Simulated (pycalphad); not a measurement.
# Mg-Cu-Al at 850 K

Computed with pycalphad from the COST 507 light-alloy database (1999), at 1 atm. These are 1990s assessments: newer ones move some temperatures and phases. Amounts are mole fractions of atoms.

Task: What is the equilibrium state of Mg-32.42Cu-19.2Al (wt.%)?

Result: liquid 0.822 (24.7 Cu, 18.9 Al wt.%); LAVES_C15 0.178 (58.9 Cu, 20.4 Al wt.%).

Task: What is the equilibrium state of Mg-41.71Cu-22.72Al (wt.%)?

Result: liquid 0.543 (24.0 Cu, 24.0 Al wt.%); LAVES_C15 0.457 (57.5 Cu, 21.6 Al wt.%).

Task: What is the equilibrium state of Mg-42.07Cu-14.07Al (wt.%)?

Result: liquid 0.642 (27.1 Cu, 11.0 Al wt.%); LAVES_C15 0.358 (61.7 Cu, 18.1 Al wt.%).

Task: What is the equilibrium state of Mg-21.43Cu-15.04Al (wt.%)?

Result: liquid 1.000 (21.4 Cu, 15.0 Al wt.%).

Database names, with the compositions (at.%) that they take in these runs: LAVES_C15: Cu 35-51 Mg 34 Al 15-31.
